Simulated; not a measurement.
# A self-consistent single point of the (001) slab of Si2Ru (parent structure as set up here; 12 atoms in the cell) with the unnamed code

Level of theory: PBE (plane waves, PAW; the unnamed code).

The input file:

Input for the unnamed code:
```yaml
crystal:
  lattice:
    - [3.108192, 0.000000, 0.000000]
    - [0.000000, 3.108192, 0.000000]
    - [0.000000, 0.000000, 23.917100]
  atoms:
    - { symbol: Si, position_ang: [0.000000, 0.000000, 4.999989] }
    - { symbol: Si, position_ang: [1.554096, 1.554096, 11.309703] }
    - { symbol: Si, position_ang: [1.554096, 1.554096, 8.803789] }
    - { symbol: Si, position_ang: [0.000000, 0.000000, 7.505903] }
    - { symbol: Si, position_ang: [0.000000, 0.000000, 12.607493] }
    - { symbol: Si, position_ang: [1.554096, 1.554096, 18.917111] }
    - { symbol: Si, position_ang: [1.554096, 1.554096, 16.411197] }
    - { symbol: Si, position_ang: [0.000000, 0.000000, 15.113407] }
    - { symbol: Ru, position_ang: [0.000000, 0.000000, 10.056710] }
    - { symbol: Ru, position_ang: [1.554096, 1.554096, 6.253006] }
    - { symbol: Ru, position_ang: [0.000000, 0.000000, 17.664094] }
    - { symbol: Ru, position_ang: [1.554096, 1.554096, 13.860390] }
basis:
  ecutwfc: 420.0
kpoints:
  mp_grid:
    grid: [11, 11, 1]
hamiltonian:
  xc: pbe
  pseudopotentials:
    kind: paw
scf:
  occupations:
    method: cold
    width: 0.136
output:
  forces: true
  eigenvalues: true
  stress: true
```

Output, abridged:

```
WARN the atoms were moved onto the symmetric positions of the space group found under crystal.symmetry.tolerance 1.0e-5 (fractional …
WARN dft: RAYON_NUM_THREADS=1 ignored (pool sized by the plan → 1); use --threads N
Pseudopotentials: kind: paw
Pseudopotential: Si, paw, valence charge 4
Pseudopotential: Ru, paw, valence charge 16
Crystal: 12 atoms, lattice volume = 231.060 Å³
Basis set: ecut = 420 eV, 4551 PW (Γ), exchange–correlation on 48×48×320 points (8 copies of the dense FFT grid, shifted against one another)
Bands: 60, of which v1, the nominal top of the filled ones, is band 48 counted from 1 (47 counted from 0)
Symmetry: 16 space group operations
Space group: P4/nmm (ITA 129), of the structure as read, at distance tolerance 6.1e-5 Å
k-points: 21 of 121
Initial density: superposition of atomic densities (neutral atoms: chi_scale 0, normalization atom), corrected by the library's trained network
Initial wavefunctions: pseudopotential atomic-orbital guess
Eigensolver: davidson
Functional: x = pbe(κ = 0.804, μ = 0.2195149727645171), c = pbe(β = 0.06672455060314922)
SCF iter   1: F=—  HF=-28601.758923 eV  |F-HF|=—  |Δ(HF+E_count)|=         —  Δρ=7.63e-3  dr2=1.29e0  ethr=1.77e-3  ⟨swp⟩=11.0  Hψ=7353  notcnv=0
all-band conjugate gradients solve this SCF's bands
preconditioner: auto → LDOS
SCF iter   2: F=—  HF=-28601.692614 eV  |F-HF|=—  |Δ(HF+E_count)|=   6.63e-2  S|Δr|=    0.00e0  Δρ=4.02e-3  dr2=5.44e-2  ethr=1.34e-3  ⟨swp⟩=2.1  Hψ=1660  notcnv=0  defer=67
SCF iter   3: F=—  HF=-28601.685815 eV  |F-HF|=—  |Δ(HF+E_count)|=   6.80e-3  S|Δr|=    0.00e0  Δρ=1.48e-3  dr2=1.05e-2  ethr=5.67e-5  ⟨swp⟩=2.6  Hψ=2211  notcnv=0  defer=67
SCF iter   4: F=—  HF=-28601.683869 eV  |F-HF|=—  |Δ(HF+E_count)|=   1.95e-3  S|Δr|=    0.00e0  Δρ=3.28e-4  dr2=3.89e-4  ethr=1.10e-5  ⟨swp⟩=2.9  Hψ=2228  notcnv=0  defer=67
SCF iter   5: F=—  HF=-28601.683876 eV  |F-HF|=—  |Δ(HF+E_count)|=   7.30e-6  S|Δr|=    0.00e0  Δρ=1.31e-4  dr2=9.73e-5  ethr=4.05e-7  ⟨swp⟩=2.7  Hψ=2121  notcnv=0  defer=67
SCF iter   6: F=—  HF=-28601.683973 eV  |F-HF|=—  |Δ(HF+E_count)|=   9.67e-5  S|Δr|=    0.00e0  Δρ=6.02e-5  dr2=2.22e-5  ethr=1.01e-7  ⟨swp⟩=2.1  Hψ=1851  notcnv=0  defer=28
SCF iter   7: F=—  HF=-28601.683973 eV  |F-HF|=—  |Δ(HF+E_count)|=   5.82e-8  S|Δr|=    0.00e0  Δρ=1.80e-5  dr2=1.65e-6  ethr=2.31e-8  ⟨swp⟩=2.2  Hψ=1845  notcnv=0  defer=27
SCF iter   8: F=—  HF=-28601.683973 eV  |F-HF|=—  |Δ(HF+E_count)|=   1.08e-8  S|Δr|=    0.00e0  Δρ=5.50e-6  dr2=1.26e-7  ethr=1.72e-9  ⟨swp⟩=2.4  Hψ=2025  notcnv=0  defer=27
SCF iter   9: F=-28601.683973 eV  HF=-28601.683973 eV  |F-HF|=1.22e-8  |Δ(HF+E_count)|=   1.72e-8  S|Δr|=    0.00e0  Δρ=1.43e-6  dr2=9.05e-9  ethr=1.04e-10  ⟨swp⟩=17.7  Hψ=6737  notcnv=0
SCF 1 converged in 9 iterations: F = -28601.683973 eV  dr2 = 9.05e-9
SCF converged after 9 iterations
Stability not checked (fill_not_monotonic)
Free energy (F): -28601.683973 eV
Harris-Foulkes:  -28601.683973 eV  (|F-HF|=1.22e-8)
Internal energy: -28601.674830 eV  (E = F + TS)
E sigma→0 (E₀):  -28601.680925 eV
Entropy (-TS):   -0.009142 eV (-0.762 meV/atom)
Fermi energy:    9.846789 eV
--- Per-component energies (eV) ---
  E_band       = -1013.223548
  E_kinetic    = 2427.404519
  E_local      = -55138.975972  (includes V_loc(G=0)·N_el)
  E_nonlocal   = 1583.797367
  E_hartree    = 26190.537143
  E_xc         = -1221.831433
  E_vxc        = -1355.213883  (∫ρ·V_xc dr)
  E_paw        = -17948.140240  (= ΣΔE_a)
  E_vpaw       = -911.302589  (= ΣTr[D̂ρ^β])
  E_aug_tail   = -0.000747  (compensation charges beyond the density's cutoff)
  E_ewald      = 15505.534532
  E_smearing   = -0.009142  (= −TS)
  E_closure    = 0.000000  (closes the sum)
  Σ components = -28601.683973   (vs F -28601.683973, Δ=0.00e0)
--- Forces (eV/Å), atoms counted from 1 ---
  atom   1  Si    -0.00000000     0.00000000    -1.49666364
  atom   2  Si    -0.00000000     0.00000000     0.10993915
  atom   3  Si     0.00000000     0.00000000    -0.48999209
  atom   4  Si    -0.00000000     0.00000000    -0.08379975
  atom   5  Si     0.00000000     0.00000000    -0.10993915
  atom   6  Si     0.00000000     0.00000000     1.49666364
  atom   7  Si     0.00000000     0.00000000     0.08379975
  atom   8  Si    -0.00000000     0.00000000     0.48999209
  atom   9  Ru    -0.00000000     0.00000000     0.25964192
  atom  10  Ru    -0.00000000     0.00000000     1.16575940
  atom  11  Ru     0.00000000     0.00000000    -1.16575940
  atom  12  Ru     0.00000000     0.00000000    -0.25964192
  max |Σ_I F_I| component: 1.67e-16 eV/Å
--- Stress (GPa, compression-positive) ---
        9.412100      -0.000000      -0.000000
       -0.000000       9.412100       0.000000
       -0.000000       0.000000       7.096769
  P = ⅓ Tr σ = 8.6403 GPa (86.403 kbar)
  The stress holds the Pulay correction. Without it, at fixed plane waves, as pw.x and ABINIT print it: P = 8.6084 GPa
--- Band table (eV; the first three rows and the last of 21) ---
  k-point 0: bands = ["-63.4050", "-63.4049", "-63.1692", "-63.1692", "-33.6807", "-33.6758", "-33.3565", "-33.3565", "-33.3562", "-33.3562", "-33.2116", "-33.2116", "-33.2116", "-33.2116", "-33.1998", "-33.1998", "-4.9848", "-4.4165", "-3.7349", [...]
  k-point 1: bands = ["-63.4042", "-63.4041", "-63.1685", "-63.1685", "-33.6793", "-33.6746", "-33.3684", "-33.3681", "-33.3554", "-33.3550", "-33.2235", "-33.2235", "-33.2105", "-33.2105", "-33.1985", "-33.1985", "-4.8540", "-4.2907", "-3.6209", [...]
  k-point 2: bands = ["-63.4022", "-63.4021", "-63.1664", "-63.1664", "-33.6755", "-33.6714", "-33.4004", "-33.4001", "-33.3523", "-33.3521", "-33.2552", "-33.2552", "-33.2076", "-33.2076", "-33.1951", "-33.1951", "-4.4660", "-3.9184", "-3.2840", [...]
  k-point 20: bands = ["-63.3862", "-63.3862", "-63.1505", "-63.1505", "-33.6477", "-33.6476", "-33.4832", "-33.4830", "-33.4825", "-33.4822", "-33.3373", "-33.3373", "-33.3370", "-33.3370", "-33.1696", "-33.1696", "-0.5164", "-0.4107", "-0.0134", [...]
```

The run converged in 9 iterations.

The starting cell was generated: these elements placed on a structure prototype, without a prior relaxation; it need not be a known phase or ordering of this composition. The slab is cut from that crystal, and its faces are unrelaxed. Spin polarisation is off. Forces in this geometry exceed 1 eV/Å.
